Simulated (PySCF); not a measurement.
Cartesian coordinates (Å):
```xyz
9

N      0.6750     1.2827    -0.3692
C      0.6534     0.0240    -0.4870
C     -0.5263    -0.7402     0.0340
O     -1.4944     0.0917     0.6113
H      1.5167     1.7046    -0.7541
H      1.4492    -0.5668    -0.9523
H     -0.9583    -1.3168    -0.7968
H     -0.1642    -1.4769     0.7659
H     -1.1509     0.9976     0.5296
```
Charge 0, multiplicity 1.

Predict the LUMO, total energy, HOMO–LUMO gap, dipole moment and HOMO from PBE-D3(BJ)/def2-TZVP // B3LYP-D3(BJ)/def2-TZVP in PySCF 2.14.0.


| Item | Result |
|---|---|
| LUMO | -1.56 eV |
| total energy | -209.0110 Ha |
| HOMO–LUMO gap | 4.60 eV |
| dipole moment | 2.99 D |
| HOMO | -6.16 eV |
